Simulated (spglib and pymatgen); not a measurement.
An unreduced description of a crystal follows.

```
CELL_PARAMETERS angstrom
    -23.68419    -4.85104    -8.31593
      0.00000    -4.85104     0.00000
    -23.68419     4.85104     0.00000
ATOMIC_POSITIONS crystal
  Au 0.07563 0.26194 0.29882
  Au 0.74673 0.22644 0.93442
  Au 0.57403 0.73864 0.77392
  Au 0.24483 0.55694 0.26302
  Au 0.74483 0.42354 0.12962
  Au 0.74643 0.08024 0.78792
  Au 0.57373 0.59244 0.62742
  Au 0.24643 0.89384 0.60152
  Au 0.07403 0.92504 0.96032
  Au 0.57563 0.39534 0.43222
  Au 0.07373 0.07244 0.10742
  Au 0.24673 0.74644 0.45442
  Sn 0.24243 0.22584 0.92952
  Sn 0.74813 0.54934 0.25872
  Sn 0.57233 0.26954 0.30312
  Sn 0.07233 0.40094 0.43452
  Sn 0.57693 0.92814 0.96632
  Sn 0.24813 0.41794 0.12732
  Sn 0.74353 0.89074 0.59552
  Sn 0.57803 0.05464 0.09392
  Sn 0.74243 0.76424 0.46792
  Sn 0.24353 0.09494 0.79972
  Sn 0.07693 0.72394 0.76212
  Sn 0.07803 0.59304 0.63232
  Sr 0.44783 0.58664 0.99572
  Sr 0.86643 0.91354 0.24122
  Sr 0.95403 0.23834 0.65362
  Sr 0.37263 0.23704 0.57092
  Sr 0.45403 0.90534 0.32062
  Sr 0.95293 0.90804 0.32222
  Sr 0.45293 0.24004 0.65422
  Sr 0.87263 0.23224 0.56612
  Sr 0.36643 0.58054 0.90822
  Sr 0.86753 0.57884 0.90762
  Sr 0.36753 0.91084 0.23962
  Sr 0.94783 0.58184 0.99092
```

**Question.** Determine the space group and list the independent atoms.

**Answer.** Orthorhombic, point group mmm, Pearson symbol oP36; the primitive cell holds 36 atoms. Sites, in one of the equivalent choices of origin:

Space group Pnma (No. 62); a = 23.684 Å, b = 4.851 Å, c = 8.316 Å, α = β = γ = 90.00°

```
atom  site  symmetry       x       y       z
----  ----  --------  ------  ------  ------
Sr      4c       .m.  0.0024  0.2500  0.7124
Sr      4c       .m.  0.1660  0.2500  0.7927
Sr      4c       .m.  0.1665  0.7500  0.2062
Sn      4c       .m.  0.0657  0.2500  0.0879
Sn      4c       .m.  0.3979  0.2500  0.0833
Sn      4c       .m.  0.2692  0.2500  0.0822
Au      4c       .m.  0.0932  0.2500  0.4138
Au      4c       .m.  0.2400  0.2500  0.4135
Au      4c       .m.  0.4333  0.2500  0.4154
```

Structure: Materials Project mp-31281, relaxed with DFT. Analysis: spglib and pymatgen, 0.01 Å.
